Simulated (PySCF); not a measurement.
Gas-phase reaction: 2 InF + 6 H ⇌ 2 InH3 + F2

Computed with PySCF and rigid-rotor harmonic-oscillator thermochemistry at 1 bar. † marks an energy on the PBE0/def2-TZVP geometry and frequencies. MP2 freezes the core. Open shells (unrestricted): H (multiplicity 2); the rest are closed-shell singlets. In: scalar-relativistic def2 core potential, no spin-orbit coupling. InH3: computed as isolated molecules; such fragments, hydroxides, amides, oligomers or adducts are transient or little studied in the gas. MP2 isn't extrapolated to the basis-set limit.

LDA/def2-TZVP† gives ΔH°(298 K) = -609 kJ.

Q: What do MP2/def2-SVP†, HF/def2-TZVP†, BLYP/def2-TZVP† give?

A: MP2/def2-SVP†: -371 kJ; HF/def2-TZVP†: -160 kJ; BLYP/def2-TZVP†: -430 kJ. For scale, ΔH°(298 K) is -609 kJ at this level, -501 kJ at ωB97M-V/def2-TZVP†, and runs from -609 to -160 kJ over the 18 levels computed.
